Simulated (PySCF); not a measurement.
Gas-phase reaction: ZrO₂ + 2 I₂ = ZrI₄ + O₂

Computed with PySCF and rigid-rotor harmonic-oscillator thermochemistry at 1 bar. † marks an energy on the PBE0/def2-TZVP geometry and frequencies. MP2 and CCSD(T) freeze the core. Open shells (unrestricted): O₂ (multiplicity 3); the rest are closed-shell singlets. I, Zr: scalar-relativistic def2 core potential, no spin-orbit coupling. MP2 isn't extrapolated to the basis-set limit. CCSD(T) isn't extrapolated to the basis-set limit. Warning, large T1 diagnostic: ZrO₂ (CCSD(T)/def2-SVP†).

```
level               ΔH°(298 K), kJ
------------------  --------------
CCSD(T)/def2-SVP†                ?
MP2/def2-TZVPP†                  ?
PBE/def2-TZVP†                -194
PBE0/def2-SVP†                   ?
r2SCAN/def2-TZVP†             -255
ωB97X-V/def2-TZVP†            -243
```

**Question.** Complete the blanks.

**Answer.** 
- CCSD(T)/def2-SVP†, ΔH°(298 K), kJ: -284
- MP2/def2-TZVPP†, ΔH°(298 K), kJ: -243
- PBE0/def2-SVP†, ΔH°(298 K), kJ: -274
